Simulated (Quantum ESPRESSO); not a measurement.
```xyz
10
Lattice="0.0000 6.3386 6.3386 6.3386 0.0000 6.3386 6.3386 6.3386 0.0000" Properties=species:S:1:pos:R:3 pbc="T T T"
K      6.3386     6.3386     6.3386
Cs     9.5078     9.5078     9.5078
Cs     3.1693     3.1693     3.1693
In     0.0000     0.0000     0.0000
I      2.9449     6.3386     6.3386
I      9.7322     6.3386     6.3386
I      6.3386     2.9449     6.3386
I      6.3386     9.7322     6.3386
I      6.3386     6.3386     2.9449
I      6.3386     6.3386     9.7322
```
Geometry: a computed entry of the Materials Project; it was not checked against measured cells. It is Cs2KInI6 in Fm-3m; whether this form has been observed was not checked. Stability against distortions was not tested.

A lattice sum over point charges, one formal value an element (Cs +1, K +1, In +3, I -1), with no Sternheimer factor, costs far less than a self-consistent run. Taken along the main axis of each site's self-consistent tensor, it gives:

```tsv
site	V along that axis, point charges (a.u.)
I (atoms 5, 6, 7, 8, 9, 10)	0.030
```

How do the values of the PAW reconstruction of the field gradient on a scalar-relativistic PBE ground state (a modified build of Quantum ESPRESSO, JTH datasets) compare?


```csv
site,"Vzz, PAW (a.u.)",PAW over point charges
I,4.173,140
```
  Cores are frozen. I had no test against all-electron runs. Spin–orbit coupling is left out, a limit on I.
